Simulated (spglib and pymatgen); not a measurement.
An unreduced description of a crystal follows.

```cif
data_F4MgRb2
_chemical_formula_sum 'F4 Mg1 Rb2'
_space_group_name_H-M_alt 'P 1'
_space_group_IT_number 1
_cell_length_a 4.04473
_cell_length_b 7.45618
_cell_length_c 20.85456
_cell_angle_alpha 165.327
_cell_angle_beta 95.565
_cell_angle_gamma 74.262
loop_
_space_group_symop_operation_xyz
  'x, y, z'
loop_
_atom_site_label
_atom_site_type_symbol
_atom_site_fract_x
_atom_site_fract_y
_atom_site_fract_z
_atom_site_occupancy
F1 F 0.32375 0.14437 0.40220 1
F2 F 0.32375 0.64437 0.90220 1
F3 F 0.82375 0.28939 0.54722 1
F4 F 0.82375 0.99935 0.25718 1
Mg1 Mg 0.82375 0.14437 0.40220 1
Rb1 Rb 0.82375 0.49520 0.75303 1
Rb2 Rb 0.82375 0.79354 0.05137 1
```

**Question.** Find the space group, the conventional cell and the occupied Wyckoff positions.

**Answer.** Tetragonal, point group 4/mmm, Pearson symbol tI14; the primitive cell holds 7 atoms. Sites, in one of the equivalent choices of origin:

Space group I4/mmm (No. 139); a = 4.045 Å, b = 4.045 Å, c = 13.772 Å, α = 90.00°, β = 90.00°, γ = 90.00°

| atom | site | symmetry | x | y | z |
|---|---|---|---|---|---|
| Rb | 4e | 4mm | 0.0000 | 0.0000 | 0.3508 |
| Mg | 2a | 4/mmm | 0.0000 | 0.0000 | 0.0000 |
| F | 4c | mmm. | 0.0000 | 0.5000 | 0.0000 |
| F | 4e | 4mm | 0.0000 | 0.0000 | 0.1450 |

The structure is the DFT-relaxed one (GGA, GGA+U or r2SCAN) of Materials Project entry mp-8861. (spglib and pymatgen; tolerance 0.01 Å.)
